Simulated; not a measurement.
**What CsBaSi (built on the sites of a database entry of BaLiSi) distorts into**

Wanted: the energy along a soft mode of CsBaSi (built on the sites of a database entry of BaLiSi) and the structure at the end.

Program: an electronic-structure code. Level of theory: DFT PBEsol, scalar-relativistic, plane waves, PAW. Results are calculated unless marked as measured.

The structure was built from a prototype and need not be the compound's stable phase.

## Step 1: Set-up

Symmetry: P-6m2, No. 187, hexagonal system. The conventional cell has a = 5.815 Å, b = 5.815 Å, c = 3.600 Å, α = 90.00°, β = 90.00°, γ = 120.00°. Nearest to Ba lie 2 Ba at 3.60 Å and 6 Si at 3.81 Å and 6 Cs at 3.81 Å. Cs has 3 Si at 3.36 Å and 2 Cs at 3.60 Å and 6 Ba at 3.81 Å nearest. Nearest to Si lie 3 Cs at 3.36 Å and 2 Si at 3.60 Å and 6 Ba at 3.81 Å. Farther neighbours are not listed.

## Step 2: The dispersion

The cell comes from relaxations at this level that are not shown. Stability and thermal properties need the whole zone. Linear response on a 2×2×2 q mesh gives force constants as far as a supercell of that size would.

File input.yaml:

```yaml
crystal:
  lattice:
    - [5.8150227691, 0.0, 0.0]
    - [-2.9075113846, 5.0359574416, 0.0]
    - [0.0, 0.0, 3.5997333698]
  atoms:
    - { symbol: Ba, position: [0.6666666667, 0.3333333333, 0.0] }
    - { symbol: Cs, position: [0.0, 0.0, 0.5] }
    - { symbol: Si, position: [0.3333333333, 0.6666666667, 0.5] }
kpoints:
  mp_grid: { grid: [10, 10, 10] }
hamiltonian:
  xc: pbesol
scf:
  occupations: { method: methfessel_paxton, width: 0.15 }
output:
  eigenvalues: true
phonons:
  method: dfpt
  qmesh: [2, 2, 2]
  temperatures: { t_max: 1000, t_step: 50 }
  qpath:
    path:
      - [[0.0, 0.0, 0.0], [0.5, 0.0, 0.0], [0.33333333, 0.33333333, 0.0], [0.0, 0.0, 0.0], [0.0, 0.0, 0.5], [0.5, 0.0, 0.5], [0.33333333, 0.33333333, 0.5], [0.0, 0.0, 0.5]]
      - [[0.5, 0.0, 0.5], [0.5, 0.0, 0.0]]
      - [[0.33333333, 0.33333333, 0.5], [0.33333333, 0.33333333, 0.0]]
    npoints: 10
```

The run is started by

```console
$ dft run input.yaml --threads 8 --pin off --max-ram 14336MiB --backend cpu --events-out ev --progress --plain --runs-dir out
```

Numbers of over 12 decimals in the logs are rounded to 6 here.

Output:

```text
Engine: dft, aarch64-unknown-linux-gnu
Pseudopotentials: kind: paw
Pseudopotential: Ba, paw, valence charge 10, recommended cutoff 420 eV (normal), Ba.paw
Pseudopotential: Cs, paw, valence charge 9, recommended cutoff 420 eV (normal), Cs.paw
Pseudopotential: Si, paw, valence charge 4, recommended cutoff 420 eV (normal), Si.paw
Functional definition: PBEsol
  exchange = pbesol_x
  correlation = pbesol_c
Crystal: 3 atoms, lattice volume = 105.415 Å³
Basis set: ecut = 420 eV, 2077 PW (Γ), exchange–correlation on 80×80×50 points (8 copies of the dense FFT grid, shifted against one another)
Bands: 16, of which v1, the nominal top of the filled ones, is band 12 counted from 1 (11 counted from 0)
Symmetry: 12 space group operations
k-points: 84 of 1000 (time reversal used)
Non-local potential: Ba, projectors of the file, l = 0: 3, l = 1: 2, l = 2: 2, l = 3: 2
Non-local potential: Cs, projectors of the file, l = 0: 3, l = 1: 2, l = 2: 2, l = 3: 2
Non-local potential: Si, projectors of the file, l = 0: 2, l = 1: 2, l = 2: 2
PAW form: soft (Blöchl's): semilocal exchange-correlation on the pseudo side does not see the compensation charge
PAW frozen core: Ba, regenerated for the run's functional, and the local potential with it (the file was generated under x = pbe(κ = 0.804, μ = 0.219515), c = pbe(β = 0.066725))
PAW frozen core: Cs, regenerated for the run's functional, and the local potential with it (the file was generated under x = pbe(κ = 0.804, μ = 0.219515), c = pbe(β = 0.066725))
PAW frozen core: Si, regenerated for the run's functional, and the local potential with it (the file was generated under x = pbe(κ = 0.804, μ = 0.219515), c = pbe(β = 0.066725))
PAW one-centre angular grid: Ba, 194 points (default); XC on 64 Gauss nodes
PAW one-centre angular grid: Cs, 194 points (default); XC on 64 Gauss nodes
PAW one-centre angular grid: Si, 110 points (default); XC on 64 Gauss nodes
Initial density: superposition of atomic densities (neutral atoms: chi_scale 0, normalization atom), corrected by the library's trained network
Initial wavefunctions: pseudopotential atomic-orbital guess
Functional: x = pbesol(κ = 0.804, μ = 0.123457), c = pbesol(β = 0.046)
SCF iter   1: F=—  HF=-12068.969860 eV  |F-HF|=—  |Δ(HF+E_count)|=         —  Δρ=4.22e-3  dr2=7.02e-2  ethr=1.77e-3  ⟨swp⟩=8.9  Hψ=8361  notcnv=0
preconditioner: auto → none  [metal: Δε(μ)=0.047 eV  Ē_g=10.109 eV  σ=0.150 eV  W_gap=0.26  n_scr=8 (ndim 8)  ℏωp=15.8 eV  f_vac=0.000  D(μ)=1.43/eV (n_scr^D=6)  sad-step TF]
SCF iter   2: F=—  HF=-12068.959129 eV  |F-HF|=—  |Δ(HF+E_count)|=   1.07e-2  S|Δr|=    0.00e0  Δρ=2.28e-3  dr2=1.87e-2  ethr=3.05e-4  ⟨swp⟩=1.0  Hψ=2016  notcnv=0
SCF iter   3: F=—  HF=-12068.955209 eV  |F-HF|=—  |Δ(HF+E_count)|=   3.92e-3  S|Δr|=    0.00e0  Δρ=4.55e-4  dr2=6.62e-4  ethr=8.14e-5  ⟨swp⟩=2.0  Hψ=1637  notcnv=0
SCF iter   4: F=—  HF=-12068.955047 eV  |F-HF|=—  |Δ(HF+E_count)|=   1.62e-4  S|Δr|=    0.00e0  Δρ=1.96e-4  dr2=1.34e-4  ethr=2.88e-6  ⟨swp⟩=2.0  Hψ=2263  notcnv=0
SCF iter   5: F=—  HF=-12068.955014 eV  |F-HF|=—  |Δ(HF+E_count)|=   3.25e-5  S|Δr|=    0.00e0  Δρ=5.70e-5  dr2=7.15e-6  ethr=5.84e-7  ⟨swp⟩=2.1  Hψ=1652  notcnv=0
SCF iter   6: F=—  HF=-12068.955013 eV  |F-HF|=—  |Δ(HF+E_count)|=   1.56e-6  S|Δr|=    0.00e0  Δρ=9.22e-6  dr2=1.23e-7  ethr=3.11e-8  ⟨swp⟩=2.8  Hψ=2112  notcnv=0
SCF iter   7: F=—  HF=-12068.955013 eV  |F-HF|=—  |Δ(HF+E_count)|=   4.84e-7  S|Δr|=    0.00e0  Δρ=1.73e-6  dr2=3.80e-9  ethr=5.33e-10  ⟨swp⟩=2.2  Hψ=2212  notcnv=0
SCF iter   8: F=—  HF=-12068.955013 eV  |F-HF|=—  |Δ(HF+E_count)|=  9.86e-10  S|Δr|=    0.00e0  Δρ=2.78e-7  dr2=2.71e-10  ethr=1.65e-11  ⟨swp⟩=2.7  Hψ=2346  notcnv=0
SCF iter   9: F=-12068.955013 eV  HF=-12068.955013 eV  |F-HF|=1.82e-12  |Δ(HF+E_count)|=  4.55e-11  S|Δr|=    0.00e0  Δρ=4.32e-8  dr2=4.41e-12  ethr=1.00e-12  ⟨swp⟩=5.1  Hψ=7198  notcnv=0
SCF 1 converged in 9 iterations: F = -12068.955013 eV  dr2 = 4.41e-12
  greatest PAW one-centre occupation: 0.956 electrons in one spin orbital (limit 2), on the Ba atom at site 0 (counted from 0), in its partial waves of l = 0
phonons: the bands overlap, so this run is a metal and interpolates without the dipole-dipole term. If the crystal is really an insulator or semiconductor, its LO-TO splitting is missing
NSCF: frozen V_eff on 84 k-points
NSCF: frozen V_eff on 186 k-points
DFPT response loops at q = (0, 0, 0) (fractional): preconditioner auto → Kerker (q_TF=auto, 2.117 Å⁻¹) (partly filled bands, converged f_vac=0.000); β = 1.00, the filter's whole step (`scf.mixing.beta` (0.50) is not read by the response loops under this deck's `scf.mixing.preconditioner`; to damp them name `kerker` or `kerker_dos`, under which they read `scf.mixing.beta`, and type it under 1.00, their step now; both keys bind the ground state too); Broyden in place of MSR1
NSCF: frozen V_eff on 372 k-points
DFPT response loops at q = (0, 0, -0.5) (fractional): mixed as the last ones told, above
NSCF: frozen V_eff on 372 k-points
DFPT response loops at q = (0, -0.5, 0) (fractional): mixed as the last ones told, above
NSCF: frozen V_eff on 372 k-points
DFPT response loops at q = (0, -0.5, -0.5) (fractional): mixed as the last ones told, above
SCF converged after 9 iterations
Stability not checked: this state was not tested for a lower state beside it, because cold or Methfessel-Paxton smearing, or corrected tetrahedra, fill the levels in a way that the test cannot read (fill_not_monotonic; see scf.lower_state_search)
Free energy (F): -12068.955013 eV
Harris-Foulkes:  -12068.955013 eV  (|F-HF|=1.82e-12)
Internal energy: -12068.958425 eV  (E = F + TS)
E sigma→0 (E₀):  -12068.955866 eV
Entropy (-TS):   0.003412 eV (1.137 meV/atom)
Fermi energy:    8.293729 eV
Step filling:    the computed levels leave a gap of 0.0215 eV = 0.1 smearing widths at the electron count; against every level under it full and every level over it empty, smearing changes F+E_penalty+E_count by +1.277 meV and its σ→0 estimate by +0.424 meV
--- Per-component energies (eV) ---
  E_band       = -74.708895
  E_kinetic    = 350.410193
  E_local      = -501.502735  (includes V_loc(G=0)·N_el)
  E_nonlocal   = 115.700800
  E_hartree    = 164.919474
  E_xc         = -394.057924
  E_vxc        = -308.552733  (∫ρ·V_xc dr)
  E_paw        = -10622.426032  (= ΣΔE_a)
  E_vpaw       = -60.603390  (= ΣTr[D̂ρ^β])
  E_aug_tail   = 0.000004  (compensation charges beyond the density's cutoff)
  E_ewald      = -1182.329359
  E_core_change = 0.327154  (= ΣΔE_core)
  E_smearing   = 0.003412  (= −TS)
  E_closure    = 0.000000  (closes the sum)
  Σ components = -12068.955013   (vs F -12068.955013, Δ=0.00e0)
--- Band table (eV; the first three rows and the last of 84) ---
  k-point 0: bands = [... 8 lower, 1.2178, 7.0341, 7.0341, 7.8401, 8.9109, 11.2188, 11.2188, 11.3187]
  k-point 1: bands = [... 8 lower, 1.3237, 7.0355, 7.0355, 8.2150, 9.1950, 10.7860, 10.8910, 10.8910]
  k-point 2: bands = [... 8 lower, 1.6082, 7.0268, 7.0268, 8.5894, 9.5955, 10.1305, 10.1305, 10.8001]
  k-point 83: bands = [... 8 lower, 2.9300, 6.2670, 6.9039, 8.3383, 9.1411, 9.5559, 10.0661, 11.2680]
--- Phonons (Γ-DFPT): 6 representative perturbations + reference (Σ response iterations 18) ---
  ASR residual: 1.254e-5 → 0.000e0 eV/Å²; symmetrization residual: 1.307e-6 eV/Å²
  ASR residual per site (eV/Å²): 8.04e-6 1.25e-5 9.85e-6
  Γ frequencies (cm⁻¹): -77.58 0.00 0.00 0.00 55.21 79.03 79.03 177.06 177.06
--- Phonons (arbitrary-q DFPT): 4 irreducible q on the 2×2×2 mesh ---
  q = [0.0000, 0.0000, 0.0000] (star 1, of the zone-centre solve; hermiticity 7.20e-7, symmetrization 6.76e-11): -77.58 -0.00 -0.00 0.00 55.21 79.03 79.03 177.06 177.06
  q = [0.0000, 0.0000, -0.5000] (star 1, 6 solved perturbations in 810 linear systems a pass and spin channel, the states on 186 of 1000 k-point pairs; hermiticity 1.45e-6, symmetrization 7.74e-10): -180.65 9.30 9.30 57.19 57.19 78.92 79.38 177.16 177.16
  q = [0.0000, -0.5000, 0.0000] (star 3, 9 solved perturbations on 186 of 1000 k-point pairs; hermiticity 2.81e-6, symmetrization 1.14e-6): -68.88 -23.18 22.31 36.21 50.87 68.25 82.15 176.35 185.92
  q = [0.0000, -0.5000, -0.5000] (star 3, 9 solved perturbations on 186 of 1000 k-point pairs; hermiticity 8.40e-7, symmetrization 2.12e-7): -187.11 -4.42 42.84 51.50 58.62 82.87 85.29 175.40 177.57
  sum rule: each row above includes the acoustic sum rule's correction from the zone centre's row sums; it moved no ω² by more than (0.31 cm⁻¹)²
  mesh force constants: q→R imaginary residual 3.46e-17; ASR residual 1.254e-5 → 0.000e0 eV/Å²; symmetrization residual 1.776e-15 eV/Å²
  interpolated dispersion: 93 rows × 9 modes
  density of states and harmonic sums: on the 12×12×18 q-mesh, interpolated from the force constants of a 2×2×2 supercell (no non-analytic term)
  largest difference from the sums on the solved wave vectors: F 1.55e-1 eV, S 1.97e-4 and C_V 4.21e-5 eV/K
  zero-point energy: 0.040010 eV/cell   skipped modes (ω ≤ 0): 312, of them read as no rigid motion or as one in doubt: 309 (1.641e0 modes/cell left out, lowest -187.90 cm⁻¹)   left out of the sums: 1.82e-1 of the cell's modes: C_V's classical limit lies that fraction below 3 k_B per atom; for a crystal, a wire or a layer, F and S can be off by more, and a phonons.interpolated_qmesh denser along its periods is the remedy for the sampling
```

Elapsed: 1.8 min, on 8 threads of Arm Neoverse V2, shared host; peak memory 1.3 GiB; 14 min of CPU time.

Reading the cycles: dr2 is the Hartree energy of the density residual (eV), the measure of convergence; HF is the Harris–Foulkes estimate of the energy, which meets the free energy F at convergence.

This step gave:

```
volume per atom                                         : 35.14 Å³
gap on the k-mesh                                       : 0 eV
sum-rule residual before enforcement                    : 1.25e-5 eV/Å²
lowest frequency on the path                            : -187.9 cm⁻¹
point group                                             : -6m2
highest frequency on the path or at a solved wavevector : 186.3 cm⁻¹
highest optical mode at the zone centre (no LO-TO term) : 177.1 cm⁻¹
lowest optical zone-centre mode                         : -77.58 cm⁻¹
lowest mode on the q mesh (acoustic modes at Γ apart)   : -187.1 cm⁻¹
```

Frequencies (cm⁻¹) solved at each irreducible wavevector; negative means imaginary. Frequencies by wavevector, by row:

| q in reciprocal lattice units | star | mode 1 | mode 2 | mode 3 | mode 4 | mode 5 | mode 6 | mode 7 | mode 8 | mode 9 |
| --- | --- | --- | --- | --- | --- | --- | --- | --- | --- | --- |
| 0 0 0 | 1 | -77.6 | 0 | 0 | 0 | 55.2 | 79 | 79 | 177.1 | 177.1 |
| 0 0 -0.5 | 1 | -180.7 | 9.3 | 9.3 | 57.2 | 57.2 | 78.9 | 79.4 | 177.2 | 177.2 |
| 0 -0.5 0 | 3 | -68.9 | -23.2 | 22.3 | 36.2 | 50.9 | 68.2 | 82.2 | 176.3 | 185.9 |
| 0 -0.5 -0.5 | 3 | -187.1 | -4.4 | 42.8 | 51.5 | 58.6 | 82.9 | 85.3 | 175.4 | 177.6 |

Interpolated from a 2×2×2 q mesh, rough between the solved points. Phonon branches along the path, in cm⁻¹:

| point | branch 1 | branch 2 | branch 3 | branch 4 | branch 5 | branch 6 | branch 7 | branch 8 | branch 9 |
| --- | --- | --- | --- | --- | --- | --- | --- | --- | --- |
| Γ | -78 | 0 | 0 | 0 | 55 | 79 | 79 | 177 | 177 |
| halfway | -74 | -4 | 7 | 38 | 45 | 76 | 80 | 177 | 181 |
| M | -69 | -23 | 22 | 36 | 51 | 68 | 82 | 176 | 186 |
| halfway | -66 | -32 | 30 | 36 | 51 | 61 | 90 | 175 | 186 |
| K | -61 | -41 | 37 | 39 | 48 | 57 | 94 | 173 | 186 |
| halfway | -73 | -6 | 9 | 42 | 43 | 72 | 84 | 176 | 183 |
| Γ | -78 | 0 | 0 | 0 | 55 | 79 | 79 | 177 | 177 |
| halfway | -133 | 4 | 4 | 49 | 61 | 69 | 69 | 177 | 177 |
| A | -181 | 9 | 9 | 57 | 57 | 79 | 79 | 177 | 177 |
| halfway | -184 | 6 | 42 | 50 | 54 | 81 | 83 | 176 | 177 |
| L | -187 | -4 | 43 | 52 | 59 | 83 | 85 | 175 | 178 |
| halfway | -188 | -18 | 43 | 50 | 66 | 83 | 84 | 170 | 182 |
| H | -188 | -23 | 43 | 49 | 74 | 82 | 83 | 167 | 184 |
| halfway | -185 | -11 | 49 | 50 | 53 | 82 | 83 | 174 | 179 |
| A | -181 | 9 | 9 | 57 | 57 | 79 | 79 | 177 | 177 |
| jump to L | -187 | -4 | 43 | 52 | 59 | 83 | 85 | 175 | 178 |
| halfway | -139 | 15 | 37 | 56 | 60 | 61 | 77 | 177 | 181 |
| M | -69 | -23 | 22 | 36 | 51 | 68 | 82 | 176 | 186 |
| jump to H | -188 | -23 | 43 | 49 | 74 | 82 | 83 | 167 | 184 |
| halfway | -140 | 28 | 38 | 42 | 61 | 65 | 86 | 170 | 185 |
| K | -61 | -41 | 37 | 39 | 48 | 57 | 94 | 173 | 186 |

The phonon branches as a text plot (rows in cm⁻¹):

```
    179 |********************************************************
    163 |                               ****             ****
    147 |
    132 |
    116 |
    101 |        **                                            **
     85 |********  ********     *******************************
     69 |  *****    ***    *****        ****       * ********
     54 |*** ******** ******** ****************************  ****
     38 |  ***********             * *******  *  ****  **********
     23 | *  ****   * **   *      *            *    *****   **
      7 |****        ****************         *** **  *    *
     -9 |****       *****            ***    **   *            *
    -24 |    ****                       ****           ****    *
    -40 |        ***                                            *
    -55 |        **
    -71 |********  ******                               *       *
    -87 |                **                            *       *
   -102 |                  *                          *       *
   -118 |                                            *       *
   -133 |                   *                       *
   -149 |                    *                              *
   -165 |                     *                    *       *
   -180 |                      ********************      **
         Γ    M   K     Γ       A     L   H    A|L     M|H      K
```

Symmetry leaves 4 wavevectors to solve. The lowest mode among them, the acoustic zeros apart, lies at q = (0, -0.5, -0.5) and is imaginary, 187.1i cm⁻¹, so the energy falls along it.

## Step 3: The mode frozen in, largest atomic shift 0 Å

The mode followed lies at q = (0, 0, -0.5) with frequency 180.6i cm⁻¹, one of the unstable modes though not the softest. At small amplitude the distorted cell has space group no. 187 by a symmetry search on the positions. The undistorted cell that holds it gives the zero of energy on the same k mesh.

System of this step: CsBaSi (built on the sites of a database entry of BaLiSi). The structure is hexagonal, space group P-6m2 (No. 187). The conventional cell has a = 5.815 Å, b = 5.815 Å, c = 3.600 Å, α = 90.00°, β = 90.00°, γ = 120.00°. Nearest to Ba lie 2 Ba at 3.60 Å and 6 Si at 3.81 Å and 6 Cs at 3.81 Å. Cs has 3 Si at 3.36 Å and 2 Cs at 3.60 Å and 6 Ba at 3.81 Å nearest. Nearest to Si lie 3 Cs at 3.36 Å and 2 Si at 3.60 Å and 6 Ba at 3.81 Å. Farther neighbours are not listed.

File input.yaml:

```yaml
crystal:
  lattice:
    - [2.9075113845, 5.0359574417, 0.0]
    - [-2.9075113846, 5.0359574416, 0.0]
    - [0.0, 0.0, 7.1994667395]
  atoms:
    - { symbol: Ba, position: [0.6666666667, 0.6666666667, 0.0] }
    - { symbol: Ba, position: [0.6666666667, 0.6666666667, 0.5] }
    - { symbol: Cs, position: [0.0, 0.0, 0.25] }
    - { symbol: Cs, position: [0.0, 0.0, 0.75] }
    - { symbol: Si, position: [0.3333333333, 0.3333333333, 0.25] }
    - { symbol: Si, position: [0.3333333333, 0.3333333333, 0.75] }
kpoints:
  mp_grid: { grid: [6, 6, 4] }
hamiltonian:
  xc: pbesol
scf:
  occupations: { method: methfessel_paxton, width: 0.15 }
output:
  forces: true
  stress: true
  eigenvalues: true
```

Output:

```text
[...]
Crystal: 6 atoms, lattice volume = 210.831 Å³
Basis set: ecut = 420 eV, 4129 PW (Γ), exchange–correlation on 80×80×100 points (8 copies of the dense FFT grid, shifted against one another)
Bands: 29, of which v1, the nominal top of the filled ones, is band 23 counted from 1 (22 counted from 0)
Symmetry: 24 space group operations
[...]
k-point 0: bands = [... 19 lower, 6.9754, 6.9754, 7.0495, 7.0495, 7.7906, 8.3684, 8.3684, 8.9009, ... 2 higher]
  k-point 1: bands = [... 19 lower, 6.9764, 6.9764, 7.0476, 7.0476, 8.3584, 8.7587, 8.7587, 9.2876, ... 2 higher]
  k-point 2: bands = [... 19 lower, 7.0179, 7.0179, 7.0179, 8.2069, 8.2069, 9.6877, 9.6877, 9.6877, ... 2 higher]
  k-point 20: bands = [... 19 lower, 7.1762, 7.9918, 7.9918, 8.0080, 8.0080, 9.7985, 9.7985, 10.1610, ... 2 higher]
[key lines of the parts left out:]
SCF converged after 6 iterations
Free energy (F): -24137.894489 eV
Fermi energy:    8.129080 eV
P = ⅓ Tr σ = -0.2724 GPa (-2.724 kbar)
```

It took 1.6 s on 8 threads; peak memory 0.66 GiB; 11 s of CPU time.

This step gave:

| Quantity | Value |
| --- | --- |
| pressure | -0.2724 GPa |
| energy from the undistorted cell | 0 meV/atom |

The run ends at a pressure of -0.27 GPa.

## Step 4: The mode frozen in, largest atomic shift 0.6 Å

The atoms are moved along the unstable eigenvector, the largest shift by 0.6 Å, with the cell fixed.

input.yaml, the sections that differ from step 3:

```yaml
crystal:
  lattice:
    - [2.9075113845, 5.0359574417, 0.0]
    - [-2.9075113846, 5.0359574416, 0.0]
    - [0.0, 0.0, 7.1994667395]
  atoms:
    - { symbol: Ba, position: [0.6666666667, 0.6666666667, 0.0] }
    - { symbol: Ba, position: [0.6666666667, 0.6666666667, 0.5] }
    - { symbol: Cs, position: [0.0, 0.0, 0.2499215689] }
    - { symbol: Cs, position: [0.0, 0.0, 0.7500784311] }
    - { symbol: Si, position: [0.3333333333, 0.3333333333, 0.1666604942] }
    - { symbol: Si, position: [0.3333333333, 0.3333333333, 0.8333395058] }
# kpoints, hamiltonian, scf, output: as in step 3
```

Output:

```text
[...]
Crystal: 6 atoms, lattice volume = 210.831 Å³
Basis set: ecut = 420 eV, 4129 PW (Γ), exchange–correlation on 80×80×100 points (8 copies of the dense FFT grid, shifted against one another)
Bands: 29, of which v1, the nominal top of the filled ones, is band 23 counted from 1 (22 counted from 0)
Symmetry: 12 space group operations
[...]
k-point 0: bands = [... 19 lower, 6.5374, 6.5374, 7.3108, 7.3108, 8.0713, 8.4837, 8.4837, 8.9976, ... 2 higher]
  k-point 1: bands = [... 19 lower, 6.4803, 6.5391, 7.4701, 7.4701, 8.6297, 8.7750, 8.7750, 9.4091, ... 2 higher]
  k-point 2: bands = [... 19 lower, 6.4418, 7.2137, 7.6141, 7.6141, 8.9653, 9.4795, 9.4795, 9.6348, ... 2 higher]
  k-point 20: bands = [... 19 lower, 6.9217, 7.2733, 7.6846, 8.8275, 8.9633, 9.6200, 9.9115, 9.9632, ... 2 higher]
[key lines of the parts left out:]
SCF converged after 8 iterations
Free energy (F): -24138.619037 eV
Fermi energy:    8.512120 eV
P = ⅓ Tr σ = 0.3422 GPa (3.422 kbar)
```

It took 1.8 s on 8 threads; peak memory 0.67 GiB; 13 s of CPU time.

Numbers from this step:

```yaml
pressure: 0.3422 GPa
energy_from_the_undistorted_cell: -120.7 meV/atom
```

The energy, extrapolated to zero smearing, is -120.71 meV/atom against the undistorted cell.

The run ends at a pressure of 0.34 GPa, with forces up to 0.075 eV/Å.

(Continued in part 2 of 3.)

[Logs are printed without paths, hosts, clocks, repeated set-up lines and the standing remarks that a program may print on its own settings, such as how far it seeks lower states.]

[Hosts, paths, dates, database ids (printed as entryN), source tags and the programs' standing remarks are cut or masked in the printed files.]
